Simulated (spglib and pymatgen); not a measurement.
Space group Fm-3m (No. 225); a = 10.8480 Å, b = 10.8480 Å, c = 10.8480 Å, α = 90.00°, β = 90.00°, γ = 90.00°

```json
[
 {"atom": "Rb", "site": "8c", "symmetry": "-43m", "x": "0.2500", "y": "0.2500", "z": "0.2500"},
 {"atom": "Na", "site": "4b", "symmetry": "m-3m", "x": "0.5000", "y": "0.5000", "z": "0.5000"},
 {"atom": "Sb", "site": "4a", "symmetry": "m-3m", "x": "0.0000", "y": "0.0000", "z": "0.0000"},
 {"atom": "Cl", "site": "24e", "symmetry": "4m.m", "x": "0.0000", "y": "0.0000", "z": "0.2451"}
]
```

Q: Decompose the zone-centre vibrations into irreducible representations and say which are IR or Raman active.

A: Point group m-3m, 10 atoms in the primitive cell, 30 modes. Γ = A1g + Eg + T1g + 2T2g + 5T1u + T2u. Acoustic: T1u. IR active: 4T1u. Raman active: A1g + Eg + 2T2g. Silent: T1g + T2u. (Labels as in phonopy's character tables, standard setting.)

Coordinates from mp-989545 of the Materials Project (computed, not measured). Analysis: spglib and pymatgen, 0.01 Å.
